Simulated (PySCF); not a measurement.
Gas-phase reaction: SF2 ⇌ SF + F

Computed with PySCF (xtb for GFN2) and rigid-rotor harmonic-oscillator thermochemistry at 1 bar. 'Table' is the NASA 1993 thermochemical table (part measured, part estimated). † marks an energy on the PBE0/def2-TZVP geometry and frequencies; other levels use their own. MP2 and CCSD(T) freeze the core. 6-31G* has spherical d functions here. Open shells (unrestricted): SF (multiplicity 2, electronic degeneracy 4), F (multiplicity 2, electronic degeneracy 6); the rest are closed-shell singlets. GFN2 has no spin-polarisation term. Spin-orbit splitting is ignored; it lowers the true energy and changes the entropy of SF, F. B3LYP is the form with VWN-RPA correlation. MP2 isn't extrapolated to the basis-set limit; its ΔH°(298 K) is 331.4 kJ in def2-SVP and 388.2 kJ in def2-TZVPP. CCSD(T) isn't extrapolated to the basis-set limit; its ΔH°(298 K) is 305.2 kJ in def2-SVP and 355.6 kJ in def2-TZVPP. The harmonic model lacks anharmonicity and excited electronic states, which grow with temperature; levels with a mode under 35 cm⁻¹ are left out. The table's entry may be an old estimate for SF2, SF (not checked at source).

| level | ΔH°(298 K), kJ | minus table | ΔG°(1800 K), kJ |
|---|---|---|---|
| table | 389.0 | - | 150.3 |
| B3LYP/6-31G* | 348.3 | -40.7 | 109.2 |
| CCSD(T)/def2-TZVPP† | 355.6 | -33.4 | 114.7 |
| GFN2-xTB | 385.4 | -3.6 | 151.4 |
| HF/6-31G* | 158.6 | -230.4 | -84.9 |
| M06-2X/def2-TZVP† | 375.2 | -13.8 | 134.2 |
| MP2/def2-SVP† | 331.4 | -57.6 | 90.4 |
| PBE/def2-SVP | 383.8 | -5.2 | 145.8 |
| r2SCAN/def2-TZVP† | 373.4 | -15.6 | 132.4 |
| ωB97M-V/def2-TZVP† | 382.2 | -6.8 | 141.2 |
| ωB97X-V/def2-TZVP† | 375.2 | -13.8 | 134.2 |
